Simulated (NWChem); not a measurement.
|  | SMILES | formula | geometry optimised at |
|---|---|---|---|
| A | F[Si@@H]1OC[SiH2]1 | CH5FOSi2 | PBE0/def2-SVP |
| B | [SiH2](C)C=O | C2H6OSi | PBE0/def2-SVP |
| C | N#CC[SiH](F)F | C2H3F2NSi | B3LYP/6-31G* (spherical d) |
| D | N(=C=O)[Si@H](N)O | CH4N2O2Si | PBE-D3(BJ)/def2-SVP |

### Question
Rank by dipole moment, lowest first, as NWChem gives it at B3LYP/cc-pVDZ. Flexible species stand in one conformer each, which need not be the lowest.

### Answer
B (1.65 D), A (2.15 D), C (2.73 D), D (3.82 D)
